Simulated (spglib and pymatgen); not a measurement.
An unreduced description of a crystal follows.

```xyz
30
Lattice="0.0000 -7.3474 7.3474 -7.3474 -14.6947 -7.3474 7.3474 7.3474 0.0000" Properties=species:S:1:pos:R:3 pbc="T T T"
La     2.8117    -4.3363     5.9908
La    -0.3787    -4.3363     2.8004
La    -0.3787    -7.5266     5.9908
La    -0.3787   -11.6836     1.8338
La    -3.5691   -11.6836    -1.3566
La    -0.3787    -8.4933    -1.3566
Mg     2.1553     0.4771     1.1773
Mg     3.2950    -0.6626    -1.3566
Mg     1.4116    -6.1265    -3.1469
Mg     5.1784     1.2208     0.4336
Mg     3.2950    -4.3363     2.3171
Mg    -0.3787    -8.0100     2.3171
Mg     5.1784    -2.5460     4.2005
Mg    -4.0524   -15.3573    -1.3566
Mg     1.4116    -2.5460     0.4336
Mg     1.4116    -2.5460    -3.1469
Mg     2.1553    -9.1497     1.1773
Mg    -0.3787    -8.0100    -5.0303
Mg    -4.0524   -11.6836    -5.0303
Mg     2.1553    -1.8023     3.4568
Mg     4.4347     0.4771     3.4568
Mg     1.4116    -6.1265     0.4336
Mg    -2.9126   -14.2176     1.1773
Mg    -2.1689    -9.8934    -6.9137
Mg     4.4347    -1.8023     1.1773
Mg     2.1553    -6.8702     3.4568
Mg    -0.3787    -4.3363    -1.3566
Mg    -2.1689    -6.1265    -3.1469
Mg    -2.9126    -9.1497    -3.8906
Sb    -0.3787   -11.6836    -1.3566
```

### Question
What is the symmetry of this crystal? Give space group, standard cell and sites.

### Answer
Cubic, point group m-3m, Pearson symbol cF120; the primitive cell holds 30 atoms. Sites, in one of the equivalent choices of origin:

Space group Fm-3m (No. 225); a = 14.695 Å, b = 14.695 Å, c = 14.695 Å, α = 90.00°, β = 90.00°, γ = 90.00°

```
atom  site  symmetry       x       y       z
----  ----  --------  ------  ------  ------
La     24e      4m.m  0.0000  0.0000  0.2171
Mg     32f       .3m  0.1724  0.1724  0.1724
Mg     32f       .3m  0.3782  0.3782  0.3782
Mg     24d      m.mm  0.0000  0.2500  0.2500
Mg      4b      m-3m  0.5000  0.5000  0.5000
Sb      4a      m-3m  0.0000  0.0000  0.0000
```

Structure: Materials Project mp-1192585, relaxed with DFT. Worked out with spglib and pymatgen to 0.01 Å.
